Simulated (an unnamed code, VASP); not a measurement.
# BTe: VASP beside the unnamed code

Wanted: the spread between two codes on one cell, functional and k mesh. The cell is generated by rule, not measured, and may not be a known phase. The cell is taken from a series of runs on this material, whose earlier steps may have relaxed, scaled, displaced or heated it; both programs get it as it stands.

Program: the unnamed code. Level of theory: plane waves, with VASP 6.6.1 beside it; PBEsol. Results are calculated unless marked as measured.

The structure was built from a prototype and need not be the compound's stable phase.

**1. The starting structure**

It takes space group Pm-3m (No. 221, cubic). Conventional cell: a = 3.190 Å, b = 3.190 Å, c = 3.190 Å, α = 90.00°, β = 90.00°, γ = 90.00°. B has 8 Te at 2.76 Å nearest. Nearest to Te lie 8 B at 2.76 Å. Farther neighbours and most contacts between anions are not listed.

**2. The unnamed code: relaxation of cell and atoms, PBEsol**

The unnamed code runs on its default PAW (the set named soft_2) files.

The relaxed volume is the usual yardstick between codes: in a stiff, nearly cubic crystal its relative difference is about their pressure difference at one cell divided by the bulk modulus.

Input file input.yaml:

```yaml
crystal:
  lattice:
    - [3.1897247983, 0.0, 0.0]
    - [0.0, 3.1897247983, 0.0]
    - [0.0, 0.0, 3.1897247983]
  atoms:
    - { symbol: B, position: [0.0, 0.0, 0.0] }
    - { symbol: Te, position: [0.5, 0.5, 0.5] }
kpoints:
  mp_grid: { grid: [16, 16, 16] }
hamiltonian:
  xc: pbesol
scf:
  occupations: { method: methfessel_paxton, width: 0.2 }
output:
  forces: true
  stress: true
  eigenvalues: true
relax:
  adjacent_minimum: "off"
  f_tol: 0.001
  max_steps: 60
  cell: { stress_tol: 0.01 }
```

On the command line:

```bash
$ dft run input.yaml --threads 4 --pin off --max-ram 8192MiB --backend cpu --events-out ev --progress --plain --runs-dir out
```

Numbers of over 12 decimals in the logs are rounded to 6 here.

What it wrote:

```text
Engine: dft, aarch64-unknown-linux-gnu
Pseudopotentials: kind: paw
Pseudopotential: B, paw, valence charge 3, recommended cutoff 420 eV (normal), B.paw
Pseudopotential: Te, paw, valence charge 16, recommended cutoff 420 eV (normal), Te.paw
Functional definition: PBEsol
  exchange = pbesol_x
  correlation = pbesol_c
Crystal: 2 atoms, lattice volume = 32.453 Å³
Basis set: ecut = 420 eV, 619 PW (Γ), exchange–correlation on 48×48×48 points (8 copies of the dense FFT grid, shifted against one another)
Bands: 14, of which v1, the nominal top of the filled ones, is band 10 counted from 1 (9 counted from 0)
Symmetry: 48 space group operations
Space group: Pm-3m (ITA 221), of the structure as read, at distance tolerance 3.2e-5 Å
k-points: 165 of 4096
Non-local potential: B, projectors of the file, l = 0: 2, l = 1: 2, l = 2: 1
Non-local potential: Te, projectors of the file, l = 0: 2, l = 1: 2, l = 2: 2, l = 3: 2
PAW form: soft (Blöchl's): semilocal exchange-correlation on the pseudo side does not see the compensation charge
PAW frozen core: B, regenerated for the run's functional, and the local potential with it (the file was generated under x = pbe(κ = 0.804, μ = 0.219515), c = pbe(β = 0.066725))
PAW frozen core: Te, regenerated for the run's functional, and the local potential with it (the file was generated under x = pbe(κ = 0.804, μ = 0.219515), c = pbe(β = 0.066725))
PAW one-centre angular grid: B, 110 points (default); XC on 64 Gauss nodes
PAW one-centre angular grid: Te, 590 points (default); XC on 64 Gauss nodes
Initial density: superposition of atomic densities (neutral atoms: chi_scale 0, normalization atom), corrected by the library's trained network
Initial wavefunctions: pseudopotential atomic-orbital guess
Functional: x = pbesol(κ = 0.804, μ = 0.123457), c = pbesol(β = 0.046)
SCF iter   1: F=—  HF=-7050.952789 eV  |F-HF|=—  |Δ(HF+E_count)|=         —  Δρ=5.83e-3  dr2=1.94e-2  ethr=1.77e-3  ⟨swp⟩=5.0  Hψ=12439  notcnv=0
preconditioner: auto → none  [metal: Δε(μ)=0.008 eV  Ē_g=10.607 eV  σ=0.200 eV  W_gap=0.03  n_scr=6 (ndim 8)  ℏωp=19.6 eV  f_vac=0.000  D(μ)=1.24/eV (n_scr^D=6)  sad-step TF]
SCF iter   2: F=—  HF=-7050.950073 eV  |F-HF|=—  |Δ(HF+E_count)|=   2.72e-3  S|Δr|=    0.00e0  Δρ=4.32e-3  dr2=1.15e-2  ethr=1.02e-4  ⟨swp⟩=1.1  Hψ=3652  notcnv=0
SCF iter   3: F=—  HF=-7050.946994 eV  |F-HF|=—  |Δ(HF+E_count)|=   3.08e-3  S|Δr|=    0.00e0  Δρ=6.47e-4  dr2=2.14e-4  ethr=6.05e-5  ⟨swp⟩=1.5  Hψ=2363  notcnv=0
SCF iter   4: F=—  HF=-7050.946972 eV  |F-HF|=—  |Δ(HF+E_count)|=   2.22e-5  S|Δr|=    0.00e0  Δρ=1.27e-4  dr2=5.38e-6  ethr=1.12e-6  ⟨swp⟩=2.3  Hψ=3320  notcnv=0
SCF iter   5: F=—  HF=-7050.946977 eV  |F-HF|=—  |Δ(HF+E_count)|=   4.77e-6  S|Δr|=    0.00e0  Δρ=2.69e-5  dr2=2.34e-7  ethr=2.83e-8  ⟨swp⟩=2.0  Hψ=3819  notcnv=0
SCF iter   6: F=-7050.946976 eV  HF=-7050.946976 eV  |F-HF|=5.89e-9  |Δ(HF+E_count)|=   1.12e-7  S|Δr|=    0.00e0  Δρ=4.27e-6  dr2=5.95e-9  ethr=5.26e-10  ⟨swp⟩=6.5  Hψ=11181  notcnv=0
SCF 1 converged in 6 iterations: F = -7050.946976 eV  dr2 = 5.95e-9
  greatest PAW one-centre occupation: 0.998 electrons in one spin orbital (limit 2), on the Te atom at site 1 (counted from 0), in its partial waves of l = 2
relax step   1: F+E_penalty+E_count = -7050.94697641 eV  Δ(F+E_penalty+E_count) = +0.000e0 eV  max|allowed force component| = 9.992e-30 eV/Å  Δτ_max = 0.0000 Å  P = -0.205 GPa  Ω = 32.453 Å³  (6 SCF iters, dr2 threshold 1.00e-7 eV, accepted)
[...]
relax step   2: F+E_penalty+E_count = -7050.94701870 eV  Δ(F+E_penalty+E_count) = -4.230e-5 eV  max|allowed force component| = 7.264e-30 eV/Å  Δτ_max = 0.0000 Å  P = +0.275 GPa  Ω = 32.271 Å³  energy of the carried Pulay correction = +8.061e-5 eV  (4 SCF iters, dr2 threshold 1.05e-7 eV, rejected (line search))
[...]
relax step   3: F+E_penalty+E_count = -7050.94706155 eV  Δ(F+E_penalty+E_count) = -8.514e-5 eV  max|allowed force component| = 3.994e-30 eV/Å  Δτ_max = 0.0000 Å  P = -0.001 GPa  Ω = 32.375 Å³  energy of the carried Pulay correction = +3.450e-5 eV  (6 SCF iters, accepted)
[...]
relax step   4: F+E_penalty+E_count = -7050.94703361 eV  Δ(F+E_penalty+E_count) = +2.795e-5 eV  max|allowed force component| = 1.791e-30 eV/Å  Δτ_max = 0.0000 Å  P = -0.002 GPa  Ω = 32.375 Å³  stress off target by 1.74e-3 GPa  SCF on the basis re-selected at this cell (its energy is not comparable with the rows above)  (4 SCF iters)
basis re-selected at this cell: Δ(F+E_penalty+E_count) = +2.795e-5 eV, ΔP = -0.000 GPa vs the last step (what re-selecting the basis moved, of the pressure what is left beyond the Pulay correction that the steps carried, after the strain that the cell walked since its last selection, with what the two solves' SCF thresholds leave and, on support functions, any second-order correction that the steps lacked; it is no m [...]
SCF converged after 4 iterations
Stability not checked: this state was not tested for a lower state beside it, because cold or Methfessel-Paxton smearing, or corrected tetrahedra, fill the levels in a way that the test cannot read (fill_not_monotonic; see scf.lower_state_search)
Free energy (F): -7050.947034 eV
Harris-Foulkes:  -7050.947034 eV  (|F-HF|=2.73e-12)
Internal energy: -7050.944892 eV  (E = F + TS)
E sigma→0 (E₀):  -7050.946498 eV
Entropy (-TS):   -0.002141 eV (-1.071 meV/atom)
Fermi energy:    12.939967 eV
--- Per-component energies (eV) ---
  E_band       = -185.074412
  E_kinetic    = 221.156550
  E_local      = -995.304265  (includes V_loc(G=0)·N_el)
  E_nonlocal   = -293.879120
  E_hartree    = 702.826406
  E_xc         = -154.161798
  E_vxc        = -140.741437  (∫ρ·V_xc dr)
  E_paw        = -4659.545937  (= ΣΔE_a)
  E_vpaw       = -381.958738  (= ΣTr[D̂ρ^β])
  E_aug_tail   = -0.000209  (compensation charges beyond the density's cutoff)
  E_ewald      = -1872.426045
  E_core_change = 0.389526  (= ΣΔE_core)
  E_smearing   = -0.002141  (= −TS)
  E_closure    = -0.000000  (closes the sum)
  Σ components = -7050.947034   (vs F -7050.947034, Δ=0.00e0)
--- Forces (eV/Å), atoms counted from 1 ---
  atom   1  B      0.00000000    -0.00000000    -0.00000000
  atom   2  Te     0.00000000     0.00000000     0.00000000
  max |Σ_I F_I| component: 3.78e-30 eV/Å
--- Stress (GPa, compression-positive) ---
       -0.001742      -0.000000       0.000000
        0.000000      -0.001742       0.000000
        0.000000      -0.000000      -0.001742
  P = ⅓ Tr σ = -0.0017 GPa (-0.017 kbar)
--- Band table (eV; the first three rows and the last of 165) ---
  k-point 0: bands = [... 6 lower, 10.8847, 11.1170, 11.1170, 11.1170, 17.1904, 17.1904, 20.0294, 20.0294]
  k-point 1: bands = [... 6 lower, 9.9760, 11.1744, 11.1744, 11.7413, 17.2403, 17.5704, 19.8924, 19.8924]
  k-point 2: bands = [... 6 lower, 8.7775, 11.3460, 11.3460, 12.2305, 17.3897, 18.4225, 19.4926, 19.4926]
  k-point 164: bands = [... 6 lower, 8.7934, 8.7934, 8.7934, 9.1785, 10.8281, 10.8281, 10.8281, 28.8974]
--- Relaxed structure (3 steps of the walk, 2 accepted, 1 SCFs on fresh bases) ---
  F+E_penalty+E_count = -7050.94703361 eV   max|allowed force component| = 1.791e-30 eV/Å   (the final SCF, on the basis selected at the relaxed cell)
  cell:  # Å, volume = 32.3750 Å³
    - [3.187156, 0, 0.0]
    - [0, 3.187156, 0.0]
    - [0.0, 0.0, 3.187156]
  atoms:
    - { symbol: B, position: [0, 0, 0] }
    - { symbol: Te, position: [0.5, 0.5, 0.5] }
```

Elapsed: 4.1 s, on 4 threads of Arm Neoverse V2, shared host; peak memory 0.38 GiB.

In the SCF lines HF is the Harris–Foulkes energy and dr2 the Hartree energy of the density residual, in eV; the loop may stop once dr2 is under the threshold and the program's other checks hold. Hψ counts applications of the Hamiltonian.

**3. VASP: relaxation of cell and atoms, PBEsol**

The same cell, functional, mesh and smearing now go to VASP, with its own data sets.

Lines of VASP's logs that name or quote its potential files are left out.

Input file INCAR:

```
SYSTEM = BTe
PREC = Accurate
ENCUT = 500
EDIFF = 1E-07
NELM = 120
ISMEAR = 1
SIGMA = 0.2
LREAL = .FALSE.
ALGO = Normal
GGA = PS
NBANDS = 10
LORBIT = 11
LWAVE = .FALSE.
LCHARG = .FALSE.
ISIF = 3
IBRION = 2
NSW = 80
EDIFFG = -0.005
LASPH = .TRUE.
GGA_COMPAT = .FALSE.
NELMIN = 4
```

Input file POSCAR:

```
BTe
1.0
    3.1897250000      0.0000000000      0.0000000000
    0.0000000000      3.1897250000      0.0000000000
    0.0000000000      0.0000000000      3.1897250000
B Te
1 1
Direct
    0.0000000000      0.0000000000      0.0000000000
    0.4999998432      0.4999998432      0.4999998432
```

Input file KPOINTS:

```
Automatic mesh
0
Gamma
16 16 16
0 0 0
```

Potentials, in the order of the species: B and Te (PBE family, release 64).

On the command line:

```bash
$ mpirun -np 1 vasp_std
```

What it wrote:

```text
[banner, memory and clock lines left out]
running    1 mpi-ranks, on    1 nodes
 distrk:  each k-point on    1 cores,    1 groups
 distr:  one band on    1 cores,    1 groups

 POSCAR found type information on POSCAR B Te
 POSCAR found :  2 types and       2 ions
|                                                                             |
|               ----> ADVICE to this user running VASP <----                  |
|                                                                             |
|     You enforced a specific xc type in the INCAR file but a different       |
|     [... a line on the potential file left out ...]
|     I HOPE YOU KNOW WHAT YOU ARE DOING!                                     |
|                                                                             |

 LDA part: xc-table for (Slater+PW92), standard interpolation
 POSCAR, INCAR and KPOINTS ok, starting setup
 FFT: planning ... GRIDC
 FFT: planning ... GRID_SOFT
 FFT: planning ... GRID
 WAVECAR not read
 entering main loop
       N       E                     dE             d eps       ncg     rms          rms(c)
DAV:   1     0.182005498554E+02    0.18201E+02   -0.36620E+03  3300   0.711E+02
DAV:   2    -0.676937143122E+01   -0.24970E+02   -0.24078E+02  4978   0.103E+02
DAV:   3    -0.753506158327E+01   -0.76569E+00   -0.75277E+00  3790   0.187E+01
DAV:   4    -0.754009417721E+01   -0.50326E-02   -0.50310E-02  3822   0.178E+00
DAV:   5    -0.754013682513E+01   -0.42648E-04   -0.42647E-04  3724   0.170E-01    0.113E+01
DAV:   6    -0.734349477717E+01    0.19664E+00   -0.94116E-01  3574   0.363E+00    0.723E+00
DAV:   7    -0.734156347956E+01    0.19313E-02   -0.49414E-02  3690   0.135E+00    0.379E+00
DAV:   8    -0.734062682672E+01    0.93665E-03   -0.40724E-03  3592   0.391E-01    0.512E-01
DAV:   9    -0.734045200115E+01    0.17483E-03   -0.69273E-04  3710   0.137E-01    0.210E-01
DAV:  10    -0.734044331963E+01    0.86815E-05   -0.30658E-05  3570   0.335E-02    0.135E-02
DAV:  11    -0.734044293179E+01    0.38784E-06   -0.16045E-06  3778   0.800E-03    0.354E-03
DAV:  12    -0.734044273090E+01    0.20089E-06   -0.46728E-08  2176   0.170E-03    0.547E-03
DAV:  13    -0.734044266459E+01    0.66310E-07   -0.17183E-08  2072   0.770E-04
   1 F= -.73404427E+01 E0= -.73397369E+01  d E =-.734044E+01
 curvature:   0.00 expect dE= 0.000E+00 dE for cont linesearch  0.000E+00
 trial: gam= 0.00000 g(F)=  0.000E+00 g(S)=  0.775E-04 ort = 0.000E+00 (trialstep = 0.100E+01)
 search vector abs. value=  0.775E-04
 bond charge predicted
       N       E                     dE             d eps       ncg     rms          rms(c)
DAV:   1    -0.734056165773E+01   -0.11893E-03   -0.21843E-03  3534   0.257E-01    0.505E-02
DAV:   2    -0.734048992960E+01    0.71728E-04   -0.22433E-04  3434   0.725E-02    0.291E-02
DAV:   3    -0.734047695231E+01    0.12977E-04   -0.22802E-05  3622   0.290E-02    0.230E-02
DAV:   4    -0.734047416313E+01    0.27892E-05   -0.18829E-06  3610   0.796E-03    0.260E-02
DAV:   5    -0.734047330810E+01    0.85503E-06   -0.19408E-06  3524   0.726E-03    0.978E-03
DAV:   6    -0.734047321632E+01    0.91781E-07   -0.10689E-07  2102   0.176E-03
   2 F= -.73404732E+01 E0= -.73397573E+01  d E =-.305517E-04
 trial-energy change:   -0.000031  1 .order   -0.000029   -0.000078    0.000019
 step:   0.8160(harm=  0.8047)  dis= 0.00000  next Energy=    -7.340475 (dE=-0.323E-04)
 reached required accuracy - stopping structural energy minimisation
```

OUTCAR, selected parts (step 3):

```text
ion  position               nearest neighbor table
   1  0.000  0.000  0.000-   2 2.76   2 2.76   2 2.76   2 2.76   2 2.76   2 2.76   2 2.76   2 2.76

  LATTYP: Found a simple cubic cell.
 ALAT       =     3.1897250000

 Subroutine GETGRP returns: Found 48 space group operations
 (whereof 48 operations were pure point group operations)

The static configuration has the point symmetry O_h .

 Found    165 irreducible k-points:

   k-points           NKPTS =    165   k-points in BZ     NKDIM =    165   number of bands    NBANDS=     10

   dimension x,y,z NGX =    24 NGY =   24 NGZ =   24
   dimension x,y,z NGXF=    48 NGYF=   48 NGZF=   48

   ENCUT  =  500.0 eV  36.75 Ry    6.06 a.u.   5.82  5.82  5.82*2*pi/ulx,y,z

   NELECT =       9.0000    total number of electrons

 k-points in reciprocal lattice and weights: Automatic mesh
   0.00000000  0.00000000  0.00000000       0.000
   0.06250000  0.00000000  0.00000000       0.001
   0.12500000  0.00000000  0.00000000       0.001
   0.18750000  0.00000000  0.00000000       0.001
   0.25000000  0.00000000  0.00000000       0.001
   0.31250000  0.00000000  0.00000000       0.001
   0.37500000  0.00000000  0.00000000       0.001
   0.43750000  0.00000000  0.00000000       0.001
   0.50000000  0.00000000  0.00000000       0.001
[...]
0.50000000  0.50000000  0.43750000       0.001
   0.50000000  0.50000000  0.50000000       0.000

 average (electrostatic) potential at core
       1 -24.7263       2 -85.9760

 E-fermi :   9.2856

 k-point     1 :       0.0000    0.0000    0.0000
  band No.  band energies     occupation
      1      -6.2258      2.00000
      2       7.2388      2.00000
      3       7.4608      2.00000
      4       7.4608      2.00000
      5       7.4608      2.00000
      6      13.4796      0.00000
      7      13.4796      0.00000
      8      16.3866      0.00000
      9      16.3866      0.00000
     10      16.3866      0.00000

 k-point     2 :       0.0625    0.0000    0.0000
  band No.  band energies     occupation
      1      -6.1733      2.00000
      2       6.3241      2.00000
      3       7.5183      2.00000
      4       7.5183      2.00000
      5       8.0906      2.00000
      6      13.5287      0.00000
      7      13.8567      0.00000
      8      16.2476      0.00000
      9      16.2476      0.00000
     10      16.2599      0.00000

 k-point     3 :       0.1250    0.0000    0.0000
  band No.  band energies     occupation
      1      -6.0165      2.00000
      2       5.1237      2.00000
      3       7.6901      2.00000
      4       7.6901      2.00000
      5       8.5803      2.00001
      6      13.6761      0.00000
      7      14.7160      0.00000
      8      15.8431      0.00000
      9      15.8431      0.00000
     10      16.0431      0.00000

  Total        0.0079410      0.0079410      0.0079410      0.0000000     -0.0000000     -0.0000000
  in kB        0.3929649      0.3929649      0.3929649      0.0000000     -0.0000000     -0.0000000
  external PRESSURE =       0.3929649 kB  Pullay stress =       0.0000000 kB

  energy-cutoff  :      500.00
  volume of cell :       32.38
      direct lattice vectors                 reciprocal lattice vectors
     3.187206995 -0.000000000  0.000000000     0.313754331 -0.000000000  0.000000000
     0.000000000  3.187206995  0.000000000     0.000000000  0.313754331 -0.000000000
    -0.000000000  0.000000000  3.187206995    -0.000000000 -0.000000000  0.313754331

 POSITION                                       TOTAL-FORCE (eV/Angst)
 -----------------------------------------------------------------------------------
      0.00000      0.00000      0.00000         0.000000     -0.000000      0.000000
      1.59360      1.59360      1.59360        -0.000000      0.000000      0.000000
 -----------------------------------------------------------------------------------
    total drift:                                0.000135      0.000135      0.000135

  FREE ENERGIE OF THE ION-ELECTRON SYSTEM (eV)
  ---------------------------------------------------
  free  energy   TOTEN  =        -7.3404732163 eV

  energy  without entropy=       -7.3383253588  energy(sigma->0) =       -7.33975726

 reached required accuracy - stopping structural energy minimisation

 total charge
# of ion       s       p       d       tot
------------------------------------------
    1        0.803   0.669   0.000   1.472
    2        1.450   1.696   0.118   3.264
--------------------------------------------------
tot          2.253   2.366   0.118   4.736

[... 3 further parts left out ...]
```

**4. Side by side**

Known differences besides the potentials themselves: the data sets hold 19 valence electrons in the unnamed code (on its default PAW (the set named soft_2) files) and 9 in VASP; the cutoff is 420 eV in the unnamed code and 500 eV in VASP; the unnamed code makes its cores anew for this functional, VASP keeps those of its PBE data sets; the unnamed code adds a Pulay correction to the stress that steers its cell, VASP none. Total energies have different zeros and are not compared.

Compared:

| quantity | unnamed code | VASP | difference |
| --- | --- | --- | --- |
| volume (Å³) | 32.38 | 32.38 | +0.00 % |
| edge a after relaxation, in the typed setting (Å) | 3.187 | 3.187 | +0.00 % |

**5. Summary of results**

| Item | Value |
| --- | --- |
| difference in volume (relaxation of cell and atoms, PBEsol) | -0.0048 % |

**Reading.** The difference in volume is -0.0048 % (relaxation of cell and atoms, PBEsol), within the 1.2 % picked in this series as the mark of a large difference, as far as the stopping tolerances let one tell. The data sets hold unlike numbers of valence electrons (19 in the unnamed code and 9 in VASP), so part of the differences may come from the potentials. 1 further pair of this series is not shown here. Such differences can come from data sets, numerical settings and the points named under the comparisons, not from the functional's error against experiment.

[Lines on the potential files, build, host, timing and source positions are cut from VASP's logs without a mark.]

[Logs are printed without paths, hosts, clocks, repeated set-up lines and the standing remarks that a program may print on its own settings, such as how far it seeks lower states.]

[Hosts, paths, dates, database ids (printed as entryN), source tags and the programs' standing remarks are cut or masked in the printed files.]

[VASP runs that did not converge can be left out without a line of their own.]
